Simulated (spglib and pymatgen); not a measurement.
**YGaRh: one structure**

```cif
data_Ga4Rh4Y4
_chemical_formula_sum 'Y4 Ga4 Rh4'
_space_group_name_H-M_alt 'Pnma'
_space_group_IT_number 62
_space_group_name_Hall '-P 2ac 2n'
_cell_length_a 6.80453
_cell_length_b 4.31697
_cell_length_c 7.69768
_cell_angle_alpha 90.000
_cell_angle_beta 90.000
_cell_angle_gamma 90.000
loop_
_atom_site_label
_atom_site_type_symbol
_atom_site_symmetry_multiplicity
_atom_site_Wyckoff_symbol
_atom_site_fract_x
_atom_site_fract_y
_atom_site_fract_z
_atom_site_occupancy
Y1 Y 4 c 0.02506 0.75000 0.31119 1
Ga1 Ga 4 c 0.34364 0.25000 0.43124 1
Rh1 Rh 4 c 0.22810 0.25000 0.10986 1
```

### Question
Which lines does a powder of this crystal give with Co Kα radiation (λ = 1.79026 Å)?

### Answer
Simulated powder pattern, Co Kα, λ = 1.79026 Å (kinematic, ideal powder, no thermal factors, no anomalous dispersion; the 30 strongest lines at most, above 1 %, up to 2θ = 90°):

```json
[
 {"2θ (°)": "30.51", "I/Imax (%)": "4.8", "hkl": "(200)"},
 {"2θ (°)": "31.00", "I/Imax (%)": "10", "hkl": "(102)"},
 {"2θ (°)": "31.53", "I/Imax (%)": "8.5", "hkl": "(111)"},
 {"2θ (°)": "39.14", "I/Imax (%)": "11", "hkl": "(210)"},
 {"2θ (°)": "39.54", "I/Imax (%)": "54", "hkl": "(112)"},
 {"2θ (°)": "41.12", "I/Imax (%)": "21", "hkl": "(202)"},
 {"2θ (°)": "41.54", "I/Imax (%)": "100", "hkl": "(211)"},
 {"2θ (°)": "43.78", "I/Imax (%)": "13", "hkl": "(103)"},
 {"2θ (°)": "47.89", "I/Imax (%)": "55", "hkl": "(013)"},
 {"2θ (°)": "48.59", "I/Imax (%)": "22", "hkl": "(301)"},
 {"2θ (°)": "49.00", "I/Imax (%)": "46", "hkl": "(020)"},
 {"2θ (°)": "50.51", "I/Imax (%)": "15", "hkl": "(113)"},
 {"2θ (°)": "54.53", "I/Imax (%)": "17", "hkl": "(302)"},
 {"2θ (°)": "54.87", "I/Imax (%)": "9.4", "hkl": "(311)"},
 {"2θ (°)": "55.44", "I/Imax (%)": "5.0", "hkl": "(004)"},
 {"2θ (°)": "57.85", "I/Imax (%)": "10", "hkl": "(213)"},
 {"2θ (°)": "63.50", "I/Imax (%)": "3.6", "hkl": "(400)"},
 {"2θ (°)": "64.61", "I/Imax (%)": "5.7", "hkl": "(204)"},
 {"2θ (°)": "65.83", "I/Imax (%)": "10", "hkl": "(222)"},
 {"2θ (°)": "67.79", "I/Imax (%)": "7.2", "hkl": "(123)"},
 {"2θ (°)": "71.49", "I/Imax (%)": "14", "hkl": "(321)"},
 {"2θ (°)": "73.19", "I/Imax (%)": "5.7", "hkl": "(105)"},
 {"2θ (°)": "76.33", "I/Imax (%)": "12", "hkl": "(322)"},
 {"2θ (°)": "77.10", "I/Imax (%)": "3.8", "hkl": "(024)"},
 {"2θ (°)": "80.22", "I/Imax (%)": "17", "hkl": "(314)"},
 {"2θ (°)": "84.13", "I/Imax (%)": "3.4", "hkl": "(420)"},
 {"2θ (°)": "85.13", "I/Imax (%)": "5.4", "hkl": "(224)"},
 {"2θ (°)": "85.22", "I/Imax (%)": "6.2", "hkl": "(132)"},
 {"2θ (°)": "86.53", "I/Imax (%)": "13", "hkl": "(231)"},
 {"2θ (°)": "88.76", "I/Imax (%)": "11", "hkl": "(511)"}
]
```

The structure is the DFT-relaxed one (GGA, GGA+U or r2SCAN) of Materials Project entry mp-1102458. Analysis: spglib and pymatgen, 0.01 Å.
